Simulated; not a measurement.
# Converging the plane-wave cutoff: ZnSnP2 (Pmm2, 4 atoms in the cell)

```
ZnSnP2
1.0
    4.02392     0.00000     0.00000
    0.00000     4.02392     0.00000
    0.00000     0.00000     5.65130
Zn Sn P
1 1 2
Cartesian
  0.00000   0.00000   0.05000
  2.01196   2.01196   2.82565
  0.00000   2.01196   1.28318
  2.01196   0.00000   4.36811
```

Method of the run: LDA (PW92), default PAW files made with PBE (plane waves).

Base settings: basis.ecutwfc = 420 eV; kpoints.mp_grid.grid = 6 6 5; hamiltonian.xc = lda; hamiltonian.pseudopotentials = {kind: paw} (the program's default PAW files); scf.occupations.method = fermi_dirac; scf.occupations.width = 0.02 eV.

The second cell is the first with its lattice scaled by 0.98.

The mesh stays at the base's, so the ladder's end is converged at best in this setting alone.

The first pressure column holds the program's estimate of the finite-basis (Pulay) stress, which hides part of the cutoff error; the other is without it.

Only quantities that move along the ladder and can be compared are tabulated.

The count of work is k-points × plane waves × bands × iterations; it is no time. 

The starting cell comes from a database of computed structures (which also holds hypothetical and non-ambient phases and stackings), without a prior relaxation at this level. Its lattice was rescaled by up to half a per cent. One atom was moved a little off its site on purpose. In the base run, with a pressure of about -4 GPa the cell is away from its equilibrium volume at this level.

| basis.ecutwfc | free energy less the last step's (meV/atom) | energy of the compressed cell less the first (meV/atom) | pressure (GPa) | pressure without the Pulay estimate (GPa) | largest difference of a force vector from the last step's (eV/Å) | count of work / last |
|---|---|---|---|---|---|---|
| 145 eV | 22011.34 | 54.34 | -7.81 | -529.21 | 0.668 | 0.061 |
| 170 eV | 9086.11 | -52.61 | -4.52 | -257.01 | 0.223 | 0.082 |
| 190 eV | 4539.93 | -17.31 | -3.60 | -144.49 | 0.190 | 0.092 |
| 210 eV | 2231.64 | -0.11 | -3.24 | -81.08 | 0.121 | 0.11 |
| 230 eV | 1091.37 | -7.93 | -2.93 | -46.36 | 0.084 | 0.12 |
| 250 eV | 509.58 | -6.41 | -3.09 | -26.38 | 0.056 | 0.14 |
| 295 eV | 82.86 | -12.20 | -3.56 | -8.28 | 0.016 | 0.18 |
| 335 eV | 16.67 | -12.44 | -3.55 | -4.54 | 0.005 | 0.22 |
| 380 eV | 3.67 | -12.73 | -3.59 | -3.77 | 0.000 | 0.26 |
| 420 eV | 1.50 | -13.00 | -3.62 | -3.67 | 0.000 | 0.31 |
| 460 eV | 0.88 | -13.09 | -3.63 | -3.65 | 0.000 | 0.34 |
| 505 eV | 0.62 | -13.12 | -3.64 | -3.65 | 0.000 | 0.41 |
| 565 eV | 0.39 | -13.14 | -3.64 | -3.65 | 0.000 | 0.47 |
| 630 eV | 0.18 | -13.14 | -3.64 | -3.64 | 0.000 | 0.56 |
| 735 eV | 0.06 | -13.15 | -3.64 | -3.64 | 0.000 | 0.71 |
| 840 eV | 0.03 | -13.15 | -3.64 | -3.64 | 0.000 | 0.87 |
| 1010 eV | 0.00 | -13.15 | -3.64 | -3.64 | 0.000 | 1.0 |

Coarsest basis.ecutwfc that holds the pressure within 0.2 GPa of the last step, with all finer ones: 295 eV, at 0.18 of the last step's count of work; the step before is off by 0.55 GPa.

Coarsest basis.ecutwfc that holds the free energy within 2 meV/atom of the last step, with all finer ones: 420 eV, at 0.31 of the last step's count of work; the step before is off by 3.7 meV/atom.

Coarsest basis.ecutwfc that holds the pressure without the Pulay estimate within 0.5 GPa of the last step, with all finer ones: 380 eV, at 0.26 of the last step's count of work; the step before is off by 0.90 GPa.

The energy difference between the two cells stays within 1 meV/atom of the last step's from 295 eV on, the total only from 460 eV on: much of the error is common to both cells and cancels.

At the lowest cutoff the pressure without the Pulay estimate lies 526 GPa under the last step's, the usual sign of Pulay stress in an incomplete plane-wave basis.

Keys are those of the program.
